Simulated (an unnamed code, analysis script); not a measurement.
# Turning one moment of MnS: two constants from two angles

One moment of MnS, with its lattice images, was turned under a lock. Fix two constants from two angles, and predict a withheld one.

Calculated with the unnamed code; PBEsol with U = 4 eV on Mn d (ortho-atomic projectors), PAW set soft_1 (files made for PBE).

The database entry behind the starting cell differs from later determinations by our own check (an axis about 0.2 % short against later determinations), so it need not match the best structure at ambient conditions.

## 1. The starting structure

It takes space group Fm-3m (No. 225, cubic). The conventional cell has a = 5.209 Å, b = 5.209 Å, c = 5.209 Å, α = 90.00°, β = 90.00°, γ = 90.00°. Nearest to Mn lie 6 S at 2.60 Å. S has 6 Mn at 2.60 Å nearest. Farther neighbours and most contacts between anions are not listed.

The cell of this run holds 4 atoms, 2 of them with a starting moment; values «a cell» refer to the cell of the run in question.

## 2. One of the runs

Input file input.yaml:

```yaml
crystal:
  lattice:
    - [0.0, 2.6045, 2.6045]
    - [2.6045, 0.0, 2.6045]
    - [5.209, 5.209, 0.0]
  atoms:
    - { symbol: Mn, position: [0.0, 0.0, 0.0], spin: 4.41, spin_axis: [0.0, 0.0, 1.0] }
    - { symbol: Mn, position: [0.0, 0.0, 0.5], spin: 4.41, spin_axis: [0.0, 0.0, -1.0] }
    - { symbol: S, position: [0.5, 0.5, 0.25] }
    - { symbol: S, position: [0.5, 0.5, 0.75] }
kpoints:
  mp_grid: { grid: [6, 6, 3] }
hamiltonian:
  xc: pbesol
  hubbard:
    projectors: ortho-atomic
    sites: [{ species: Mn, l: d, u_eff: 4.0 }]
  pseudopotentials: { kind: paw, paw: { folder: soft_1 }, xc_functional: pbe }
scf:
  occupations: { method: fermi_dirac, width: 0.05 }
  max_iter: 120
  convergence: { dr2_threshold: 1.0e-08 }
basis:
  ecutwfc: 420.0
magnetization:
  noncollinear: true
magnetic_configurations:
  lock: { kind: ray, floor_fraction: 0.25 }
  seed: rotate
  angular_fan:
    site: 1
    rotation_axis: [0, 1, 0]
    angles_deg: [0, 30, 60, 90, 135, 180]
checkpoint:
  read: start
```

Started as:

```bash
> dft run input.yaml --threads 4 --pin off --max-ram 8192MiB --backend cpu --events-out ev --progress --plain --runs-dir out
```

Numbers of over 12 decimals in the logs are rounded to 6 here.

The log of the run:

```text
[...]
fan1.90                  converged      -9507.3251506                   +47.824     6.02e-3       1.20e-2      0    0     2
  fan1.135                 converged      -9507.2830856                   +89.854     5.26e-3       1.05e-2      0    0     2
  fan1.180                 converged      -9507.2623630                  +110.467    1.39e-14      2.78e-14      0    0     4
  no lower state was looked for behind 7 of the runs: none is made under a magnetisation constraint held to the close
[key lines of the parts left out:]
SCF converged after 4 iterations
Magnetization: |M| = 0.0000 μB,  M = (-0.0000, +0.0000, +0.0000) μB
Free energy (F): -9507.372829 eV
Fermi energy:    10.412679 eV
```

Run time: 2.3 min. Hardware: 4 threads of Arm Neoverse V1, shared host; peak memory 0.71 GiB.

## 3. The energies

The batch turns atom 1 of the input (counted from 0, Mn) about y, from the antiferromagnetic reference. Energies are those of the cell, corrected to the locked directions.

| angle θ (°) | E (meV) | turned moment (μB) |
| --- | --- | --- |
| 0 | 0.00 | 4.408 |
| 30 | ? | 4.413 |
| 60 | 22.59 | 4.426 |
| 90 | 47.82 | 4.445 |
| 135 | 89.85 | 4.476 |
| 180 | 110.47 | 4.492 |

Wanted: E at 30°.

## 4. Two constants

A bilinear term goes as cos θ and a biquadratic one as cos²θ, so E(θ) = A (1 − cos θ) + B sin²θ. At 180° the sine vanishes: A = E(180°)/2 = 110.47/2 = 55.235 meV. At 90°, E = A + B, so B = 47.82 − (55.235) = -7.415 meV.

| θ (°) | from A and B (meV) | computed (meV) |
| --- | --- | --- |
| 60 | 22.06 | 22.59 |
| 135 | 90.58 | 89.85 |

At 30°: 55.235 × 0.1340 + (-7.415) × 0.2500 = 5.546 meV.

## 5. Summary of results

```json
{
 "A": "55.2 meV",
 "B": "-7.41 meV",
 "predicted at 30°": "5.55 meV",
 "computed at 30°": "5.83 meV"
}
```

The two constants predict 5.546 meV, and the batch gave 5.83 meV. |B| is 13 % of |A|, so a Heisenberg term alone is not enough. A > 0: the reference is the lower of the two collinear ends. With two magnetic atoms a cell and E = −Σ J e·e over ordered pairs, A = 2 s J_sum with s = -1 for the reference, so the couplings of one atom to all images of the other sum to -27.6 meV. Couplings of the turned atom to its own images don't enter, and spin–orbit coupling is switched off. The reference is the best of 2 collinear starts, and the real order can be another.

[Logs and program files are shortened in this print: banners, set-up blocks, solver, clock and traceback lines can be left out without a mark of their own.]

[Logs are printed without paths, hosts, clocks, repeated set-up lines and the standing remarks that a program may print on its own settings, such as how far it seeks lower states.]

[Hosts, paths, dates, database ids (printed as entryN), source tags and the programs' standing remarks are cut or masked in the printed files.]
